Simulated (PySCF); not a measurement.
Gas-phase reaction: Al + 3 C3H6 (propylene) ⇌ Al(CH3)3 + 3 C2H3 (vinyl)

Energies from PySCF, thermal terms from the rigid-rotor harmonic-oscillator model, ideal gas at 1 bar. † marks an energy on the PBE0/def2-TZVP geometry and frequencies; other levels use their own. 6-31G* has spherical d functions here. Open shells (unrestricted): Al (multiplicity 2, electronic degeneracy 6), C2H3 (vinyl) (multiplicity 2); the rest are closed-shell singlets. Spin-orbit splitting is ignored; it lowers the true energy and changes the entropy of Al. B3LYP is the form with VWN-RPA correlation. Methyl groups turn as free rotors in Al(CH3)3. The harmonic model lacks anharmonicity and excited electronic states, which grow with temperature; levels with a mode under 35 cm⁻¹ are left out. Internal rotation in C3H6 (propylene) is treated as a harmonic vibration of one conformer, which makes the entropy rough.

| level | ΔE electronic, kJ | ΔH°(298 K), kJ | ΔS°(298 K), J/K | ΔG°(800 K), kJ |
|---|---|---|---|---|
| B3LYP/6-31G* | 521 | 468 | 90 | 389 |
| B3LYP/def2-TZVP† | 472 | 418 | 91 | 339 |
| M06-2X/def2-TZVP† | 477 | 423 | 91 | 344 |
| PBE/def2-SVP | 508 | 456 | 92 | 376 |
| PBE0/def2-TZVP | 485 | 430 | 91 | 351 |
| ωB97X-V/def2-TZVP† | 489 | 435 | 91 | 356 |
ΔH° is lowest at B3LYP/def2-TZVP† and highest at B3LYP/6-31G*. No reference value is set beside these.
